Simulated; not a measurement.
Starting geometry of a relaxation: [Al(Me)3(OH2)]+ (intended: bonds 3 Al–C, 1 Al–O, 9 C–H, 2 H–O), reference geometry (rough parent molecule geometry).

```xyz
16

Al     0.1096    -0.1183    -0.0992
C      1.1141     1.3992    -0.9556
H      1.8029     1.0108    -1.7134
H      1.7421     1.9575    -0.2521
H      0.4981     2.1444    -1.4753
C      1.0796    -1.1256     1.3395
H      1.4332    -0.5029     2.1709
H      1.9728    -1.6207     0.9449
H      0.4739    -1.9207     1.7884
C     -1.3355    -1.0511    -1.1394
H     -1.9627    -0.3892    -1.7507
H     -2.0202    -1.6400    -0.5191
H     -0.8951    -1.7639    -1.8442
O     -1.1256     0.9459     1.0383
H     -2.0779     0.9752     0.9198
H     -0.8093     1.6993     1.5473
```
Charge +1, spin multiplicity 2.

Question: What does the optimisation end at, by PBE0/def2-TZVP, unrestricted?

Answer: After 20 energy evaluations the energy has fallen by 20.6 kcal/mol and the intended bonds are there. The end point (Cs): minimum.

Final geometry:
```xyz
16

Al    -0.1154     0.1406    -0.2644
C      1.2367     1.4253    -0.7842
H      2.0401     0.9405    -1.3447
H      1.6945     1.9521     0.0568
H      0.7847     2.1739    -1.4453
C      1.1051    -1.2102     1.1737
H      1.6092    -0.4459     1.7567
H      1.6817    -1.7167     0.4048
H      0.2912    -1.7615     1.6342
C     -1.3097    -1.1615    -1.0557
H     -1.9963    -0.6498    -1.7401
H     -1.9098    -1.7130    -0.3275
H     -0.7521    -1.8946    -1.6440
O     -1.2153     1.0915     1.0061
H     -2.1250     0.8547     1.2286
H     -1.0195     1.9745     1.3452
```

At the end point <S²> = 0.75. Bonds are judged by distance (1.2 times the sum of covalent radii, 1.32 for bridging hydrogen, 1.5 where pieces are held stiffly; atoms across a flat four-ring of two O, N, S or halogen bridges, and doubly bridged s-block atoms, are not joined).
